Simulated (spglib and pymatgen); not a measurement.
Space group I4/mmm (No. 139); a = b = 4.249 Å, c = 16.408 Å, α = β = γ = 90.00°

| atom | site | symmetry | x | y | z |
|---|---|---|---|---|---|
| Tm | 4e | 4mm | 0.0000 | 0.0000 | 0.3246 |
| Zr | 4c | mmm. | 0.0000 | 0.5000 | 0.0000 |
| Sb | 4e | 4mm | 0.0000 | 0.0000 | 0.1356 |

All Tm atoms are moved by 0.15 Å along [100], the rest is kept.

Task: What space group results, and how do the sites split?

Result: Orthorhombic, point group mm2 (order 4, from 16), Pearson symbol oI12. (No energy is implied.) Sites in one of the equivalent settings:

Space group Imm2 (No. 44); a = 4.249 Å, b = 16.408 Å, c = 4.249 Å, α = 90.00°, β = 90.00°, γ = 90.00°

```csv
atom,site,symmetry,x,y,z
Tm,4d,m..,0.5000,0.1754,0.4647
Zr,2a,mm2,0.0000,0.0000,0.5000
Zr,2b,mm2,0.5000,0.0000,0.0000
Sb,4d,m..,0.0000,0.1356,0.0000
```

Structure: Materials Project mp-567807, relaxed with DFT. Analysis: spglib and pymatgen, 0.01 Å.
